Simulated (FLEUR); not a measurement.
# SmTl: which magnetic order is lowest, part 2 of 2

Aim: find out whether SmTl carries moments, and which collinear order costs least.

FLEUR MaX-R8.1; PBE with U = 6.7 eV, J = 0.7 eV on Sm f; all-electron FLAPW, Dirac cores, scalar-relativistic bands.

So far. Step 2 (Order 1, typed as ferro +): After 37 cycles the largest moment stands at 5.89 μB.

## 4. Order 3, typed as antiferro q=(1/2,1/2,1/2) +-

An opposed order shows whether neighbours prefer unlike signs.

This order needs a doubled cell of 4 atoms. The mesh is halved along the doubled vector, so that both cells sample the same points. The k list default-1 (kpts.xml, not shown) is a Γ-centred 3×6×6 mesh.

inp.xml

```
<?xml version="1.0" encoding="UTF-8" standalone="no"?>
<fleurInput fleurInputVersion="0.39">
   <comment>
      SmTl
   </comment>
   <calculationSetup>
      <cutoffs Kmax="3.6" Gmax="10.8" GmaxXC="10.8" numbands="0"/>
      <scfLoop itmax="130" minDistance="0.0001" maxIterBroyd="15" imix="Anderson" alpha="0.05" precondParam="0.0" spinf="2.0" sdNocoIR="T"/>
      <coreElectrons ctail="T" frcor="F" kcrel="0" coretail_lmax="0"/>
      <xcFunctional name="pbe" relativisticCorrections="F"/>
      <magnetism jspins="2"/>
      <soc l_soc="F" theta="0.0" phi="0.0" spav="F"/>
      <expertModes spex="0" secvar="F"/>
      <geometryOptimization l_f="F" forcealpha="1.0" forcemix="BFGS" epsdisp="0.00001" epsforce="0.00001"/>
      <ldaU l_linMix="F" mixParam="0.05" spinf="1.0"/>
   </calculationSetup>
   <cell>
      <bzIntegration valenceElectrons="58.0" mode="hist" fermiSmearingEnergy="0.00110248">
         <kPointListSelection listName="default-1"/>
         <xi:include xmlns:xi="http://www.w3.org/2001/XInclude" href="kpts.xml"> </xi:include>
      </bzIntegration>
      <xi:include xmlns:xi="http://www.w3.org/2001/XInclude" href="sym.xml"> </xi:include>
      <bulkLattice scale="1.0">
         <bravaisMatrix>
            <row-1>   14.4753021144359995     0.0000000000000000     0.0000000000000000</row-1>
            <row-2>    7.2376510572179997     7.2376510572179997     0.0000000000000000</row-2>
            <row-3>    7.2376510572179997     0.0000000000000000     7.2376510572179997</row-3>
         </bravaisMatrix>
      </bulkLattice>
   </cell>
   <atomSpecies>
      <species name="Samarium (5.000" element="Sm" atomicNumber="62">
         <mtSphere radius="2.8" gridPoints="925" logIncrement="0.014"/>
         <atomicCutoffs lmax="10" lnonsphr="8"/>
         <electronConfig flipSpins="F">
            <coreConfig>(1s1/2) (2s1/2) (2p1/2) (2p3/2) (3s1/2) (3p1/2) (3p3/2) (4s1/2) (3d3/2) (3d5/2) (4p1/2) (4p3/2) (4d3/2) (4d5/2)</coreConfig>
            <valenceConfig>(5s1/2) (5p1/2) (5p3/2) (6s1/2) (4f5/2) (4f7/2)</valenceConfig>
            <stateOccupation state="(4f5/2)" spinUp="2.0714285714286" spinDown="0.5"/>
            <stateOccupation state="(4f7/2)" spinUp="3.4285714285714" spinDown="0.0"/>
         </electronConfig>
         <energyParameters s="6" p="6" d="5" f="4"/>
         <ldaU l="3" U="6.7" J="0.7" l_amf="F"/>
         <lo type="SCLO" l="0" n="5" eDeriv="0"/>
         <lo type="SCLO" l="1" n="5" eDeriv="0"/>
      </species>
      <species name="Samarium (-5.000" element="Sm" atomicNumber="62">
         <mtSphere radius="2.8" gridPoints="925" logIncrement="0.014"/>
         <atomicCutoffs lmax="10" lnonsphr="8"/>
         <electronConfig flipSpins="F">
            <coreConfig>(1s1/2) (2s1/2) (2p1/2) (2p3/2) (3s1/2) (3p1/2) (3p3/2) (4s1/2) (3d3/2) (3d5/2) (4p1/2) (4p3/2) (4d3/2) (4d5/2)</coreConfig>
            <valenceConfig>(5s1/2) (5p1/2) (5p3/2) (6s1/2) (4f5/2) (4f7/2)</valenceConfig>
            <stateOccupation state="(4f5/2)" spinUp="0.5" spinDown="2.0714285714286"/>
            <stateOccupation state="(4f7/2)" spinUp="0.0" spinDown="3.4285714285714"/>
         </electronConfig>
         <energyParameters s="6" p="6" d="5" f="4"/>
         <ldaU l="3" U="6.7" J="0.7" l_amf="F"/>
         <lo type="SCLO" l="0" n="5" eDeriv="0"/>
         <lo type="SCLO" l="1" n="5" eDeriv="0"/>
      </species>
      <species name="Thallium (Tl)" element="Tl" atomicNumber="81">
         <mtSphere radius="2.8" gridPoints="925" logIncrement="0.015"/>
         <atomicCutoffs lmax="10" lnonsphr="8"/>
         <electronConfig flipSpins="F">
            <coreConfig>(1s1/2) (2s1/2) (2p1/2) (2p3/2) (3s1/2) (3p1/2) (3p3/2) (4s1/2) (3d3/2) (3d5/2) (4p1/2) (4p3/2) (5s1/2) (4d3/2) (4d5/2) (4f5/2) (4f7/2) (5p1/2) (5p3/2)</coreConfig>
            <valenceConfig>(6s1/2) (5d3/2) (5d5/2) (6p1/2) (6p3/2)</valenceConfig>
            <stateOccupation state="(6p1/2)" spinUp="0.166667" spinDown="0.166667"/>
            <stateOccupation state="(6p3/2)" spinUp="0.333333" spinDown="0.333333"/>
         </electronConfig>
         <energyParameters s="6" p="6" d="6" f="5"/>
         <lo type="SCLO" l="2" n="5" eDeriv="0"/>
      </species>
   </atomSpecies>
   <atomGroups>
      <atomGroup species="Samarium (5.000">
         <relPos label="                   1">.0000000000 .0000000000 .0000000000</relPos>
         <force calculate="T" relaxXYZ="TTT"/>
      </atomGroup>
      <atomGroup species="Samarium (-5.000">
         <relPos label="                   2">1.000/2.000 .0000000000 .0000000000</relPos>
         <force calculate="T" relaxXYZ="TTT"/>
      </atomGroup>
      <atomGroup species="Thallium (Tl)">
         <relPos label="                   3">-1.000/4.000 1.000/2.000 1.000/2.000</relPos>
         <relPos label="                   4">1.000/4.000 1.000/2.000 1.000/2.000</relPos>
         <force calculate="T" relaxXYZ="TTT"/>
      </atomGroup>
   </atomGroups>
   <output dos="F" band="F" slice="F">
      <bandDOS minEnergy="-.5*Htr" maxEnergy="0.5*Htr" sigma="0.015" storeEVData="T"/>
      <plotting iplot="0" polar="F">
         <plot TwoD="T" vec1="  1.0  0.0  0.0" vec2="  0.0  1.0  0.0" vec3="  0.0  0.0  1.0" zero="  0.0  0.0  0.0" file="plot"/>
      </plotting>
      <moessbauerParams electricFieldGradient="F" isomerShift="F" coreHyperfine="F" valenceHyperfine="F"/>
   </output>
</fleurInput>
```

crystal.txt

```
SmTl
&input film=F cartesian=F /
7.66000000000  0.00000000000  0.00000000000
3.83000000000  3.83000000000  0.00000000000
3.83000000000  0.00000000000  3.83000000000
1.8897261246
1.0 1.0 1.0

4
62 0.00000000000  0.00000000000  0.00000000000 : 5.000
62 0.50000000000  0.00000000000  0.00000000000 : -5.000
81 0.75000000000  0.50000000000  0.50000000000
81 0.25000000000  0.50000000000  0.50000000000

&kpt div1=3 div2=6 div3=6 gamma=T /
```

Launch:

```bash
$ OMP_NUM_THREADS=1 inpgen -f crystal.txt > inpgen.log  # inp.xml is then edited as shown
$ OMP_NUM_THREADS=1 mpirun -n 4 fleur_MPI > fleur.log
```

Output:

```text
[banner, memory and clock lines left out]
Welcome to FLEUR        (www.flapw.de)
      MaX-Release 8.1          (www.max-centre.eu)

 ========== k-point set info ==========
 Selected k-point list: default-1
 k-point list type: mesh
 3 x 6 x 6
 Number of k points: 20

 [... set-up left out ...]
 Iteration:     1   Distance:      28.89942747 me/bohr^3
 Iteration:     2   Distance:      26.17287873 me/bohr^3
 Iteration:     3   Distance:      49.47656596 me/bohr^3
 Iteration:     4   Distance:      49.29036690 me/bohr^3
 Iteration:     5   Distance:      80.03863082 me/bohr^3
[...]
[... left out ...]
            <freeEnergy value="-61447.3665580508"/>
            <extrapolationTo0K value="-61447.3664713019"/>
         </totalEnergy>
         [... left out ...]
         <ldaUDensityMatrixConvergence>
            <distance spin="1" distance="0.000003"/>
            <distance spin="2" distance="0.000001"/>
         </ldaUDensityMatrixConvergence>
         <densityConvergence units="me/bohr^3">
            <chargeDensity spin="1" distance="0.0000527311"/>
            <chargeDensity spin="2" distance="0.0000527046"/>
            <overallChargeDensity distance="0.0000968969"/>
            <spinDensity distance="0.0000415654"/>
         </densityConvergence>
      </iteration>
```

It took 2.1 min on 4 MPI ranks of Intel Xeon Platinum 8488C (Sapphire Rapids), shared host; peak memory 0.39 GiB.

Spin moment in the muffin-tin sphere by atom:

| atom | spin moment in the muffin-tin sphere (μB) |
| --- | --- |
| Sm1 | 5.92 |
| Sm2 | -5.92 |
| Tl3 | 0.00 |
| Tl4 | 0.00 |

This step gave:

```yaml
free_energy: -1672068.0252 eV
program_s_band_gap_on_this_mesh_in_a_metal_only_a_level_spacing: 9.51e-6 eV
magnetization: 0 μB
final_state: antiferromagnetic
```

It lies 1672 meV a seeded atom under the first start (under a U so large a difference can come mostly from another filling of the orbitals), and its largest moment is 5.92 μB against 5.89 μB.

## 5. Another try

A slip in the input shows what the program catches and what it lets pass.

inp.xml

```
<?xml version="1.0" encoding="UTF-8" standalone="no"?>
<fleurInput fleurInputVersion="0.39">
   <comment>
      SmTl
   </comment>
   <calculationSetup>
      <cutoffs Kmax="3.6" Gmax="10.8" GmaxXC="10.8" numbands="0"/>
      <scfLoop itmax="2" minDistance="0.0001" maxIterBroyd="15" imix="Anderson" alpha="0.05" precondParam="0.0" spinf="2.0" sdNocoIR="T"/>
      <coreElectrons ctail="T" frcor="F" kcrel="0" coretail_lmax="0"/>
      <xcFunctional name="pbe" relativisticCorrections="F"/>
      <magnetism jspins="2"/>
      <soc l_soc="F" theta="0.0" phi="0.0" spav="F"/>
      <expertModes spex="0" secvar="F"/>
      <geometryOptimization l_f="F" forcealpha="1.0" forcemix="BFGS" epsdisp="0.00001" epsforce="0.00001"/>
      <ldaU l_linMix="F" mixParam="0.05" spinf="1.0"/>
   </calculationSetup>
   <cell>
      <bzIntegration valenceElectrons="29.0" mode="hist" fermiSmearingEnergy="0.00110248">
         <kPointListSelection listName="default-1"/>
         <xi:include xmlns:xi="http://www.w3.org/2001/XInclude" href="kpts.xml"> </xi:include>
      </bzIntegration>
      <xi:include xmlns:xi="http://www.w3.org/2001/XInclude" href="sym.xml"> </xi:include>
      <bulkLattice scale="1.0">
         <bravaisMatrix>
            <row-1>    7.2376510572179997     0.0000000000000000     0.0000000000000000</row-1>
            <row-2>    0.0000000000000000     7.2376510572179997     0.0000000000000000</row-2>
            <row-3>    0.0000000000000000     0.0000000000000000     7.2376510572179997</row-3>
         </bravaisMatrix>
      </bulkLattice>
   </cell>
   <atomSpecies>
      <species name="Samarium (5.000" element="Sm" atomicNumber="62">
         <mtSphere radius="2.8" gridPoints="925" logIncrement="0.014"/>
         <atomicCutoffs lmax="10" lnonsphr="8"/>
         <electronConfig flipSpins="F">
            <coreConfig>(1s1/2) (2s1/2) (2p1/2) (2p3/2) (3s1/2) (3p1/2) (3p3/2) (4s1/2) (3d3/2) (3d5/2) (4p1/2) (4p3/2) (4d3/2) (4d5/2)</coreConfig>
            <valenceConfig>(5s1/2) (5p1/2) (5p3/2) (6s1/2) (4f5/2) (4f7/2)</valenceConfig>
            <stateOccupation state="(4f5/2)" spinUp="2.0714285714286" spinDown="0.5"/>
            <stateOccupation state="(4f7/2)" spinUp="3.4285714285714" spinDown="0.0"/>
         </electronConfig>
         <energyParameters s="6" p="6" d="5" f="4"/>
         <ldaU l="3" U="6.7" J="0.7" l_amf="F"/>
         <lo type="SCLO" l="0" n="5" eDeriv="0"/>
         <lo type="SCLO" l="1" n="5" eDeriv="0"/>
      </species>
      <species name="Thallium (Tl)" element="Tl" atomicNumber="81">
         <mtSphere radius="2.8" gridPoints="925" logIncrement="0.015"/>
         <atomicCutoffs lmax="10" lnonsphr="8"/>
         <electronConfig flipSpins="F">
            <coreConfig>(1s1/2) (2s1/2) (2p1/2) (2p3/2) (3s1/2) (3p1/2) (3p3/2) (4s1/2) (3d3/2) (3d5/2) (4p1/2) (4p3/2) (5s1/2) (4d3/2) (4d5/2) (4f5/2) (4f7/2) (5p1/2) (5p3/2)</coreConfig>
            <valenceConfig>(6s1/2) (5d3/2) (5d5/2) (6p1/2) (6p3/2)</valenceConfig>
            <stateOccupation state="(6p1/2)" spinUp="0.166667" spinDown="0.166667"/>
            <stateOccupation state="(6p3/2)" spinUp="0.333333" spinDown="0.333333"/>
         </electronConfig>
         <energyParameters s="6" p="6" d="6" f="5"/>
         <lo type="SCLO" l="2" n="5" eDeriv="0"/>
      </species>
   </atomSpecies>
   <atomGroups>
      <atomGroup species="Samarium (5.000">
         <relPos label="                   1">.0000000000 .0000000000 .0000000000</relPos>
         <force calculate="T" relaxXYZ="TTT"/>
      </atomGroup>
      <atomGroup species="Thallium (Tl)">
         <relPos label="                   2">1.000/2.000 1.000/2.000 1.000/2.000</relPos>
         <force calculate="T" relaxXYZ="TTT"/>
      </atomGroup>
   </atomGroups>
   <output dos="F" band="F" slice="F">
      <bandDOS minEnergy="-.5*Htr" maxEnergy="0.5*Htr" sigma="0.015" storeEVData="T"/>
      <plotting iplot="0" polar="F">
         <plot TwoD="T" vec1="  1.0  0.0  0.0" vec2="  0.0  1.0  0.0" vec3="  0.0  0.0  1.0" zero="  0.0  0.0  0.0" file="plot"/>
      </plotting>
      <moessbauerParams electricFieldGradient="F" isomerShift="F" coreHyperfine="F" valenceHyperfine="F"/>
   </output>
</fleurInput>
```

crystal.txt

```
SmTl
&input film=F cartesian=F /
3.83000000000  0.00000000000  0.00000000000
0.00000000000  3.83000000000  0.00000000000
0.00000000000  0.00000000000  3.83000000000
1.8897261246
1.0 1.0 1.0

2
62 0.00000000000  0.00000000000  0.00000000000 : 5.000
81 0.50000000000  0.50000000000  0.50000000000

&kpt div1=6 div2=6 div3=6 gamma=T /
```

Output:

```text
[banner, memory and clock lines left out]
Welcome to FLEUR        (www.flapw.de)
      MaX-Release 8.1          (www.max-centre.eu)

 ========== k-point set info ==========
 Selected k-point list: default-1
 k-point list type: mesh
 6 x 6 x 6
 Number of k points: 20

 [... set-up left out ...]
 Iteration:     1   Distance:      27.45116652 me/bohr^3
 Iteration:     2   Distance:      24.50240664 me/bohr^3

 ********************************************************************
 Run finished successfully
 Stop message:
   all done
 ********************************************************************

--- out.xml (last complete iteration) ---
<iteration numberForCurrentRun="    2" overallNumber="    2">
         [... left out ...]
         <bandgap value="0.0029631732" units="eV"/>
         <sumValenceSingleParticleEnergies value="-3.1079946686" units="Htr"/>
         <FermiEnergy value="0.3200700679" units="Htr"/>
         [... left out ...]
         <magneticMomentsInMTSpheres units="muBohr">
            <globalMagMoment atomType="1" vec="0.00000   0.00000   5.03783"/>
            <globalMagMoment atomType="2" vec="0.00000   0.00000  -0.01048"/>
         </magneticMomentsInMTSpheres>
         [... left out ...]
         <totalEnergy value="   -30723.7106444264" units="Htr">
            <sumOfEigenvalues value="   -18939.1929769796">
               <coreElectrons value="-18936.0849823110"/>
               <valenceElectrons value="-3.1079946686"/>
            </sumOfEigenvalues>
         [... left out ...]
            <freeEnergy value="-30723.7108402250"/>
            <extrapolationTo0K value="-30723.7107423257"/>
         </totalEnergy>
         [... left out ...]
         <ldaUDensityMatrixConvergence>
            <distance spin="1" distance="1.928689"/>
            <distance spin="2" distance="0.018539"/>
         </ldaUDensityMatrixConvergence>
         <densityConvergence units="me/bohr^3">
            <chargeDensity spin="1" distance="19.8900114519"/>
            <chargeDensity spin="2" distance="8.3834157235"/>
            <overallChargeDensity distance="24.5024066430"/>
            <spinDensity distance="18.2049580665"/>
         </densityConvergence>
      </iteration>
```

Elapsed: 3.5 s, on 4 MPI ranks; peak memory 0.2 GiB.

The run stopped without converging, so none of its numbers is a property of the system.

The fault in the input: too few SCF iterations.

The limit on cycles came before convergence; raising itmax mends this.

## 6. Ranking

Free energies are divided by the number of seeded atoms, so that cells of unlike size compare. Wavevectors q in the names are fractions of the primitive cell's reciprocal vectors.

Orders:

| start | final state | typed order kept | energy over the lowest (meV a seeded atom) | largest sphere moment (μB) | net moment (μB a primitive cell) | mesh matched | CPU time (s) |
| --- | --- | --- | --- | --- | --- | --- | --- |
| ferro + | ferromagnetic | yes | 1672 | 5.888 | 6.238 | yes | 103.4 |
| antiferro q=(1/2,1/2,1/2) +- | antiferromagnetic | yes | 0 | 5.921 | 0 | yes | 498.6 |

Eigenvalues of the occupation matrices of the first corrected atom:

| start | majority spin | minority spin |
| --- | --- | --- |
| ferro + | 0.99 0.99 0.99 0.96 0.60 0.60 0.60 | 0.00 0.00 0.00 0.00 0.00 0.00 0.00 |
| antiferro q=(1/2,1/2,1/2) +- | 0.98 0.98 0.98 0.96 0.96 0.95 0.00 | 0.00 0.00 0.00 0.00 0.00 0.00 0.00 |

## 7. Outcome

```
moments, largest by run : 5.89, 5.92 μB
spread of the energies  : 1672 meV a seeded atom
```

No order can be named lowest. Under a U these runs seem to end in unlike orbital states: the occupations of the corrected shell differ between them, or their energies lie too far apart for exchange. The differences are then no exchange energies. Open f shells have many stationary orbital fillings, so the state need not be the lowest, and spin-only moments miss the orbital part.

[Logs and program files are shortened in this print: banners, set-up blocks, solver, clock and traceback lines can be left out without a mark of their own.]

[Logs are printed without paths, hosts, clocks, repeated set-up lines and the standing remarks that a program may print on its own settings, such as how far it seeks lower states.]

[Hosts, paths, dates, database ids (printed as entryN), source tags and the programs' standing remarks are cut or masked in the printed files.]

[Where a cell is said to come from a database of computed structures, the database is the Materials Project.]
